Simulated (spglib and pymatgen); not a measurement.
Given:

```yaml
crystal:
  lattice:
    - [4.62686, 2.67132, 8.31074]
    - [-4.62686, 2.67132, 8.31074]
    - [0.00000, -5.34264, 8.31074]
  atoms:
    - { symbol: K, position: [0.00000, 0.00000, 0.00000] }
    - { symbol: K, position: [0.50000, 0.50000, 0.50000] }
    - { symbol: Zr, position: [0.85234, 0.85234, 0.85234] }
    - { symbol: Zr, position: [0.14766, 0.14766, 0.14766] }
    - { symbol: Zr, position: [0.64766, 0.64766, 0.64766] }
    - { symbol: Zr, position: [0.35234, 0.35234, 0.35234] }
    - { symbol: As, position: [0.75000, 0.46558, 0.03442] }
    - { symbol: As, position: [0.25000, 0.53442, 0.96558] }
    - { symbol: As, position: [0.03442, 0.75000, 0.46558] }
    - { symbol: As, position: [0.96558, 0.25000, 0.53442] }
    - { symbol: As, position: [0.46558, 0.03442, 0.75000] }
    - { symbol: As, position: [0.53442, 0.96558, 0.25000] }
    - { symbol: O, position: [0.76108, 0.64468, 0.01053] }
    - { symbol: O, position: [0.23892, 0.35532, 0.98947] }
    - { symbol: O, position: [0.01053, 0.76108, 0.64468] }
    - { symbol: O, position: [0.98947, 0.23892, 0.35532] }
    - { symbol: O, position: [0.64468, 0.01053, 0.76108] }
    - { symbol: O, position: [0.35532, 0.98947, 0.23892] }
    - { symbol: O, position: [0.48947, 0.85532, 0.73892] }
    - { symbol: O, position: [0.51053, 0.14468, 0.26108] }
    - { symbol: O, position: [0.85532, 0.73892, 0.48947] }
    - { symbol: O, position: [0.14468, 0.26108, 0.51053] }
    - { symbol: O, position: [0.73892, 0.48947, 0.85532] }
    - { symbol: O, position: [0.26108, 0.51053, 0.14468] }
    - { symbol: O, position: [0.06840, 0.71546, 0.93337] }
    - { symbol: O, position: [0.93160, 0.28454, 0.06663] }
    - { symbol: O, position: [0.93337, 0.06840, 0.71546] }
    - { symbol: O, position: [0.06663, 0.93160, 0.28454] }
    - { symbol: O, position: [0.71546, 0.93337, 0.06840] }
    - { symbol: O, position: [0.28454, 0.06663, 0.93160] }
    - { symbol: O, position: [0.56663, 0.78454, 0.43160] }
    - { symbol: O, position: [0.43337, 0.21546, 0.56840] }
    - { symbol: O, position: [0.78454, 0.43160, 0.56663] }
    - { symbol: O, position: [0.21546, 0.56840, 0.43337] }
    - { symbol: O, position: [0.43160, 0.56663, 0.78454] }
    - { symbol: O, position: [0.56840, 0.43337, 0.21546] }
```

### Question
Reduce this cell to its standard setting and name the space group.

### Answer
Trigonal, point group -3m, Pearson symbol hR36; the primitive cell holds 36 atoms. Sites, in one of the equivalent choices of origin:

Space group R-3c, hexagonal axes (No. 167); a = 9.254 Å, b = 9.254 Å, c = 24.932 Å, α = 90.00°, β = 90.00°, γ = 120.00°

```csv
atom,site,symmetry,x,y,z
K,6b,-3.,0.0000,0.0000,0.0000
Zr,12c,3.,0.0000,0.0000,0.1477
As,18e,.2,0.2844,0.2844,0.2500
O,36f,1,0.1608,0.2051,0.1946
O,36f,1,0.1903,0.0276,0.0943
```

The structure is the DFT-relaxed one (GGA, GGA+U or r2SCAN) of Materials Project entry mp-541282. Analysis: spglib and pymatgen, 0.01 Å.
